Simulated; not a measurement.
Worked sum: energy of one form of BaFeO3 over another

This concerns the energy of one form of BaFeO3 over another. The value is E(A) − E(B), in meV per atom.

A: BaFeO3 (P6₃/mmc), 10 atoms in the cell; this is a structure built by hand that this text hasn't matched to a measured one; metallic (partly filled levels) with PBE; spin state with PBE: parallel moments, net moment 4.0 μB a cell.
```
BaFeO3
1.0
    0.00000     0.00000     4.81616
    5.70538     0.00000     0.00000
   -2.85269     4.94100     0.00000
O Ba Fe
6 2 2
Direct
  0.25000   0.14774   0.29549
  0.75000   0.85226   0.14774
  0.25000   0.70451   0.85226
  0.75000   0.85226   0.70451
  0.25000   0.14774   0.85226
  0.75000   0.29549   0.14774
  0.75000   0.33333   0.66667
  0.25000   0.66667   0.33333
  0.00000   0.00000   0.00000
  0.50000   0.00000   0.00000
```

B: BaFeO3 (cubic perovskite, Pm-3m), 5 atoms in the cell; this is a cell whose start was taken from, or built on, an entry of a structure database, and that this text hasn't matched to a measured one; metallic (partly filled levels) with PBE; spin state with PBE: net moment 3.7 μB a cell.
```
CELL_PARAMETERS angstrom
      3.95357     0.00000     0.00000
      0.00000     3.95357     0.00000
      0.00000     0.00000     3.95357
ATOMIC_POSITIONS crystal
  Fe 0.50000 0.50000 0.50000
  O  0.50000 0.50000 0.00000
  O  0.00000 0.50000 0.50000
  O  0.50000 0.00000 0.50000
  Ba 0.00000 0.00000 0.00000
```

The program with PAW potentials; structures come from PBE relaxations, nuclei static, no net charge. The program runs with its default PAW set. Other levels take these structures, unless marked own geometry. The lattices are those relaxed with PBE, so at other levels the solids can be strained, which adds to the spread. A dispersion term (D3(BJ), or D4 for r2SCAN) was computed beside these levels and is taken off wherever the name lacks it. The PAW files were made for PBE and serve at the other functionals too. Space groups of crystals are read within 0.01 Å. Spin-orbit coupling is left out. No Hubbard U is applied. Spin states are those reached from the starting moments, not proven ground states. Where moments are parallel, another order may lie lower.

Total energies of the cells in eV, at zero smearing width. They compare only within one column; the weights balance every element.

```tsv
cell	atoms	weight	r2SCAN	r2SCAN (own geometry)
A: BaFeO3 (P6₃/mmc)	10	+1	-24318.80909	-24318.85974
B: BaFeO3 (cubic perovskite)	5	−2	-12159.27913	-12159.28306
```

r2SCAN: (-24318.80909) − 2 × (-12159.27913) = -0.251 eV; dividing by 10 atoms gives -25 meV/atom.

r2SCAN (own geometry): (-24318.85974) − 2 × (-12159.28306) = -0.294 eV; dividing by 10 atoms gives -29 meV/atom.
